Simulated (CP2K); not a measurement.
## How far to go with the k-point mesh: Li₂O (I4mm, 3 atoms in the cell)

```yaml
crystal:
  lattice:
    - [3.25050, 0.00000, 0.00000]
    - [1.62525, 2.81501, 0.00000]
    - [1.62525, 0.93834, 2.65402]
  atoms:
    - { symbol: Li, position: [0.25000, 0.25000, 0.25000] }
    - { symbol: Li, position: [0.75000, 0.75000, 0.75000] }
    - { symbol: O, position: [0.01088, 0.01088, 0.98912] }
```

Method of the run: LDA (Pade form), GPW, DZVP-MOLOPT-SR-GTH basis, GTH-PADE potentials (GTH_POTENTIALS) (CP2K).

Base settings: CUTOFF = 450 Ry; REL_CUTOFF = 60 Ry; SMEAR/METHOD = FERMI_DIRAC; ELECTRONIC_TEMPERATURE = 232.09 K; KPOINTS/SCHEME = MONKHORST-PACK 4 4 4; GAMMA_CENTERED = T; XC_FUNCTIONAL = PADE; Li/BASIS_SET = DZVP-MOLOPT-SR-GTH; Li/POTENTIAL = GTH-PADE-q3; O/BASIS_SET = DZVP-MOLOPT-SR-GTH.

Moved along: GAMMA_CENTERED.

The second cell is the first with its lattice scaled by 0.98.

Only quantities that move along the ladder and can be compared are tabulated.

The starting cell has typed, rounded lattice constants, without a prior relaxation at this level. Its lattice was rescaled by up to half a per cent. One atom was moved a little off its site on purpose. Values carry the incompleteness of an atom-centred basis. In the base run, with a pressure of about -5 GPa the cell is away from its equilibrium volume at this level.

```csv
KPOINTS/SCHEME,free energy less the last step's (meV/atom),energy of the compressed cell less the first (meV/atom),pressure (GPa),largest difference of a force vector from the last step's (eV/Å),gap on the mesh (eV)
MONKHORST-PACK 2 2 2,168.82,3.69,-1.32,0.101,4.714
MONKHORST-PACK 3 3 3,7.67,-6.70,-4.88,0.010,5.263
MONKHORST-PACK 4 4 4,0.82,-6.88,-4.71,0.002,5.014
MONKHORST-PACK 5 5 5,0.90,-6.96,-4.77,0.000,5.286
MONKHORST-PACK 6 6 6,-0.33,-7.31,-4.89,0.000,5.019
MONKHORST-PACK 7 7 7,0.07,-7.09,-4.82,0.000,5.177
MONKHORST-PACK 8 8 8,0.02,-7.20,-4.85,0.000,5.019
MONKHORST-PACK 9 9 9,-0.02,-7.17,-4.84,0.000,5.099
MONKHORST-PACK 10 10 10,0.01,-7.17,-4.84,0.000,5.019
MONKHORST-PACK 11 11 11,0.00,-7.18,-4.84,0.000,5.065
```

Coarsest KPOINTS/SCHEME that holds the energy of the compressed cell less the first within 1 meV/atom of the last step, with all finer ones: MONKHORST-PACK 3 3 3; the step before is off by 11 meV/atom.

Coarsest KPOINTS/SCHEME that holds the forces within 0.005 eV/Å of the last step, with all finer ones: MONKHORST-PACK 4 4 4; the step before is off by 0.010 eV/Å.

Coarsest KPOINTS/SCHEME that holds the pressure within 0.5 GPa of the last step, with all finer ones: MONKHORST-PACK 3 3 3; the step before is off by 3.5 GPa.

The energy difference between the two cells stays within 1 meV/atom of the last step's from MONKHORST-PACK 3 3 3 on, the total only from MONKHORST-PACK 4 4 4 on: much of the error is common to both cells and cancels.

The gap on the mesh jumps up and down from mesh to mesh; it is no smooth measure of convergence.
